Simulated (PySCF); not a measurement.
These are B3LYP-D3(BJ)/def2-TZVP in PySCF 2.14.0 values and carry that method's errors. Isolated molecules, 0 K electronic values unless said otherwise. One relaxed conformer stands for a flexible species; it need not be the lowest. B3LYP has the VWN-RPA correlation part, as in Gaussian. 

Reference species (SMILES): `[SeH]` (neutral, multiplicity 2).

| Quantity | Value |
|---|---|
| highest occupied spin orbital | -6.77 eV |

Changed species: `F[C](F)B` (H–B–C–F torsion 180°) (radical fragment; the reference has radical fragment).

Q: Predict the effect on the highest occupied spin orbital.

A: the highest occupied spin orbital drops by 0.29 eV, to -7.06 eV.
